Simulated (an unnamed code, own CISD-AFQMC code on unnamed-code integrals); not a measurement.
H2Si, SMILES `[SiH2]` (excited triplet) (charge 0, multiplicity 3). This triplet is an excited state, 0.89 eV above the relaxed singlet at the level composite: frozen-core CCSD(T) with HF/cc-pV5Z and the correlation energy extrapolated as X^-3 from cc-pVQZ and cc-pV5Z, plus full CI minus CCSD(T) in cc-pVDZ // PBE0-D3(BJ)/def2-TZVP (unnamed code).

Z-matrix (Å, degrees):
```
Si
H 1 1.4857
H 1 1.4857 2 118.73
```
Charge 0, spin multiplicity 3.

Frozen-core energies in cc-pVTZ from the unnamed code at a geometry from PBE0-D3(BJ)/def2-TZVP; the HF reference has <S^2> = 2.01 and the T1 diagnostic is 0.018.

| level | energy (Ha) | difference from CCSDTQ (mHa) |
|---|---|---|
| HF | -290.02367 | 116.03 |
| MP2 | -290.11360 | 26.10 |
| CCSD | -290.13567 | 4.02 |
| CCSD(T) | -290.13882 | 0.87 |
| CCSDT | -290.13962 | 0.08 |
| CCSDT(Q) | -290.13969 | 0.01 |
| phaseless AFQMC, CISD trial (own CISD-AFQMC code on the unnamed code integrals; ±0.08 mHa) | -290.13963 | 0.07 |
| CCSDTQ | -290.13970 | 0.00 |
